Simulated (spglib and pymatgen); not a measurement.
```cif
data_C2Tl2Zr4
_chemical_formula_sum 'Zr4 Tl2 C2'
_space_group_name_H-M_alt 'P63/mmc'
_space_group_IT_number 194
_space_group_name_Hall '-P 6c 2c'
_cell_length_a 3.38072
_cell_length_b 3.38072
_cell_length_c 14.99042
_cell_angle_alpha 90.000
_cell_angle_beta 90.000
_cell_angle_gamma 120.000
loop_
_atom_site_label
_atom_site_type_symbol
_atom_site_symmetry_multiplicity
_atom_site_Wyckoff_symbol
_atom_site_fract_x
_atom_site_fract_y
_atom_site_fract_z
_atom_site_occupancy
Zr1 Zr 4 f 0.66667 0.33333 0.08201 1
Tl1 Tl 2 c 0.33333 0.66667 0.25000 1
C1 C 2 a 0.00000 0.00000 0.00000 1
```

Task: Decompose the zone-centre vibrations into irreducible representations and say which are IR or Raman active.

Result: Point group 6/mmm, 8 atoms in the primitive cell, 24 modes. Γ = A1g + 2B1g + E1g + 2E2g + 3A2u + 2B2u + 3E1u + 2E2u. Acoustic: A2u + E1u. IR active: 2A2u + 2E1u. Raman active: A1g + E1g + 2E2g. Silent: 2B1g + 2B2u + 2E2u. (Labels as in phonopy's character tables, standard setting.)

Coordinates from mp-1025524 of the Materials Project (computed, not measured). Worked out with spglib and pymatgen to 0.01 Å.
